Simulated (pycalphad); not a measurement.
# Phase fractions of Al-75.2Sn (at.%)

All values are pycalphad results on the COST 507 light-alloy database (1999) (1 atm), not direct measurements. These are 1990s assessments: newer ones move some temperatures and phases. Amounts are mole fractions of atoms.

| T (K) | liquid | fcc | bct (Sn) |
|---|---|---|---|
| 775 | 1.000 | - | - |
| 725 | 0.918 | 0.082 | - |
| 675 | 0.853 | 0.147 | - |
| 625 | 0.813 | 0.187 | - |
| 575 | 0.788 | 0.212 | - |
| 525 | 0.772 | 0.228 | - |
| 475 | - | 0.243 | 0.757 |
| 425 | - | 0.245 | 0.755 |
| 375 | - | 0.247 | 0.753 |
